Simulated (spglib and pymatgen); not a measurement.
Space group Fm-3m (No. 225); a = 7.2536 Å, b = 7.2536 Å, c = 7.2536 Å, α = 90.00°, β = 90.00°, γ = 90.00°

```csv
atom,site,symmetry,x,y,z
Nd,4a,m-3m,0.0000,0.0000,0.0000
Cd,8c,-43m,0.2500,0.2500,0.2500
Cd,4b,m-3m,0.5000,0.5000,0.5000
```

The cell is strained by -3 % along [110]; perpendicular directions and fractional coordinates are kept.

### Question
Which space group has the crystal after this change?

### Answer
Orthorhombic, point group mmm (order 8, from 48), Pearson symbol oI8. (No energy is implied.) Sites in one of the equivalent settings:

Space group Immm (No. 71); a = 4.9752 Å, b = 5.1290 Å, c = 7.2536 Å, α = 90.00°, β = 90.00°, γ = 90.00°

```json
[
 {"atom": "Nd", "site": "2a", "symmetry": "mmm", "x": "0.0000", "y": "0.0000", "z": "0.0000"},
 {"atom": "Cd", "site": "4j", "symmetry": "mm2", "x": "0.0000", "y": "0.5000", "z": "0.2500"},
 {"atom": "Cd", "site": "2c", "symmetry": "mmm", "x": "0.0000", "y": "0.0000", "z": "0.5000"}
]
```

Structure: Materials Project mp-1186296, relaxed with DFT. (spglib and pymatgen; tolerance 0.01 Å.)
